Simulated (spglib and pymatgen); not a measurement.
A powder of HfI$_{3}$ is hexagonal.

Simulated powder pattern, Fe Kα, λ = 1.93735 Å (kinematic, ideal powder, no thermal factors, no anomalous dispersion; the 18 strongest lines at most, above 1 %, up to 2θ = 90°):

| 2θ (°) | I/Imax (%) |
|---|---|
| 16.86 | 100 |
| 34.11 | 7.4 |
| 34.29 | 94 |
| 34.85 | 5.8 |
| 38.95 | 15 |
| 45.66 | 11 |
| 46.24 | 54 |
| 49.56 | 18 |
| 52.20 | 42 |
| 58.69 | 17 |
| 62.13 | 18 |
| 63.84 | 9.8 |
| 63.95 | 15 |
| 72.27 | 15 |
| 73.59 | 5.6 |
| 85.39 | 7.1 |
| 87.01 | 13 |
| 89.80 | 10 |

**Question.** What lattice and cell parameters give these lines?

**Answer.** Centring P, a = b = 7.628 Å, c = 6.469 Å, α = β = 90.00°, γ = 120.00°. Lines: 16.86° (1 0 -1 0), 34.11° (2 0 -2 0), 34.29° (1 1 -2 1), 34.85° (0002), 38.95° (1 0 -1 2), 45.66° (2 1 -3 0), 46.24° (1 1 -2 2), 49.56° (2 0 -2 2), 52.20° (3 0 -3 0), 58.69° (2 1 -3 2), 62.13° (1 1 -2 3), 63.84° (3 1 -4 0), 63.95° (2 2 -4 1), 72.27° (2 2 -4 2), 73.59° (0004), 85.39° (2 2 -4 3), 87.01° (4 1 -5 1), 89.80° (3 2 -5 2). The structure behind the pattern has space group P6₃/mcm (No. 193); the lines alone need not fix it.

Coordinates from mp-568002 of the Materials Project (computed, not measured). (spglib and pymatgen; tolerance 0.01 Å.)
